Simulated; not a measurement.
Related cells compared by their band gap.

Cell A: MgScAlO4 (P2₁/m), 42 atoms in the cell, the relaxed perfect crystal repeated, atoms not moved again; this is a cell whose start was taken from, or built on, an entry of a structure database, and that this text hasn't matched to a measured one, k-point mesh 4×8×1 on the run's own vectors.

Cell B: a slab of MgScAlO4 (P2₁/m) cut along (001), 42 atoms, oblique cell of 6.56 × 3.25 Å (18.5 Å²), symmetry P2₁/m within 0.02 Å, 23.2 Å thick under 16 Å of vacuum, in-plane vectors held at the crystal's; planes from bottom to top: MgAlO2 | O2 | Sc2 | O2 | MgAlO2 × 2 | O2 | Sc2 | O2 | MgAlO2 × 2 | O2 | Sc2 | O2 | MgAlO2; all atoms within 0.5 Å of the crystal's sites, in a cell too small to show a reconstruction; the host is a cell whose start was taken from, or built on, an entry of a structure database, and that this text hasn't matched to a measured one; spin state with PBE: run without spin, k-point mesh 4×8×1.
```xyz
42
Lattice="6.5640 0.0000 0.0000 -1.6087 2.8234 0.0000 0.0000 0.0000 39.3804" Properties=species:S:1:pos:R:3 pbc="T T T"
Mg     0.0434     0.0247     8.5838
Mg     1.7729     1.0101    16.9900
Mg     0.2396     2.0065    25.3260
Sc     0.2444     0.1392    28.2898
Sc     1.7017     0.9696    11.6354
Sc     0.1921     1.9794    19.9820
Al     1.8796     1.0709    31.1266
Al     0.0865     1.9193    14.5850
Al     0.1501     0.0855    22.8960
O      0.3823     0.2178    31.5245
O      1.8398     1.0483     8.3015
O      0.1098     0.0625    10.5978
O      1.9471     1.1094    29.2977
O      1.6649     0.9486    14.7403
O      0.0782     1.9145    16.6150
O      1.7644     1.0053    18.9662
O      0.0788     1.9149    12.7028
O      0.1239     1.9405    23.0440
O      0.1493     0.0851    24.9512
O      0.2697     2.0236    27.3006
O      0.1137     0.0648    21.0200
Al     3.3674     0.0487     8.6906
Al     5.0972     1.0343    16.9216
Al     3.5520     2.0238    25.2324
Sc     3.5454     0.1501    28.1819
Sc     5.0027     0.9804    11.5273
Sc     3.4466     1.9638    19.8356
Mg     5.2037     1.0949    31.2334
Mg     3.3989     1.9366    14.4912
Mg     3.4744     0.1096    22.8276
O      3.4072     0.0713    31.5157
O      4.8647     0.9018     8.2926
O      3.3000     0.0103    10.5196
O      5.1374     1.0571    29.2194
O      5.0979     1.0346    14.8662
O      3.5148     2.0026    16.7736
O      5.1336     1.0550    18.7976
O      3.3688     1.9194    12.5166
O      3.5604     2.0286    23.2025
O      3.5823     0.1711    25.0771
O      3.5595     2.0281    27.1145
O      3.4830     0.1145    20.8514
```

Plane-wave PAW calculations with the program, its default PAW set, cutoff 500 eV. The structures are at rest with PBE, within the held lattices; other levels are single points on them. Neutral cells; Fermi-Dirac smearing of at most 0.05 eV in the solids, energies taken to zero width. The lattices are those relaxed with PBE, so at other levels the solids can be strained. Larger cells are relaxed from a start prepared with the learned potential CHGNet, on a coarser mesh till forces fall under 0.03 eV/Å, which some starts already meet. No structure search was made; lower ones may exist. Values are for these cell sizes. A dispersion term ran beside these levels; it doesn't touch the electrons. Gaps are highest filled to lowest empty Kohn-Sham level on the run's k-point mesh, states of defects and surfaces included; edges off the mesh make the true gap smaller, and under 0.08 eV counts as none; a gap is called direct where the least direct separation is within 0.02 eV of it.

**Question.** Predict the band gap (eV) of each cell with r2SCAN.

**Answer.** 
```
cell  r2SCAN
----  ------
A       4.78
B       4.81
```

With r2SCAN the value differs by no more than 0.03 eV between the cells.
